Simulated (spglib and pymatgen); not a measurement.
V2CoO6 structure problem

```
V2CoO6
1.0
    4.70671    -1.77021     0.00000
    4.70671     1.77021     0.00000
   -2.44376     0.00000     6.27327
V Co O
2 1 6
Cartesian
  6.75053  -0.04741   2.15938
  0.21911  -0.04741   4.11388
  4.70671   1.76777   0.00000
  5.14110  -0.04595   3.54383
  1.82854  -0.04595   2.72944
 -1.43549  -0.04673   4.54549
  8.40514  -0.04673   1.72778
  1.09356  -0.05870   5.57744
  5.87608  -0.05870   0.69583
```

Q: Compute the reciprocal basis b1, b2, b3 (a_i·b_j = 2π δ_ij).

A: rows in 1/Å:
```
 0.6675  -1.7747   0.2600
 0.6675   1.7747   0.2600
 0.0000   0.0000   1.0016
```

Zone volume 2.373 Å⁻³.

Q: Reduce the Γ-centred 14×14×8 Monkhorst–Pack mesh by symmetry and time reversal: how many points are left?

A: 429 of 1568.

Coordinates from mp-1178823 of the Materials Project (computed, not measured). Analysis: spglib and pymatgen, 0.01 Å.
